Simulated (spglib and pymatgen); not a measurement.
A powder of Mg2MnB2Ir5 is tetragonal.

Simulated powder pattern, Cu Kα, λ = 1.54184 Å (kinematic, ideal powder, no thermal factors, no anomalous dispersion; the 18 strongest lines at most, above 1 %, up to 2θ = 90°):

| 2θ (°) | I/Imax (%) |
|---|---|
| 20.95 | 54 |
| 29.80 | 54 |
| 30.51 | 98 |
| 34.10 | 61 |
| 37.31 | 41 |
| 37.96 | 22 |
| 39.18 | 85 |
| 40.91 | 25 |
| 42.65 | 54 |
| 43.17 | 100 |
| 46.40 | 63 |
| 50.45 | 59 |
| 53.34 | 32 |
| 63.51 | 21 |
| 70.19 | 29 |
| 74.55 | 22 |
| 77.22 | 24 |
| 78.44 | 53 |

Assign Miller indices and find the cell.

Centring P, a = b = 9.481 Å, c = 2.930 Å, α = β = γ = 90.00°. Lines: 20.95° (210), 29.80° (310), 30.51° (001), 34.10° (320), 37.31° (211), 37.96° (400), 39.18° (410), 40.91° (221), 42.65° (420), 43.17° (311), 46.40° (321), 50.45° (411), 53.34° (421), 63.51° (002), 70.19° (710)+(550), 74.55° (631), 77.22° (412), 78.44° (711)+(551). The structure behind the pattern has space group P4/mbm (No. 127); the lines alone need not fix it.

Structure: Materials Project mp-1189623, relaxed with DFT. By spglib and pymatgen, symprec 0.01 Å.
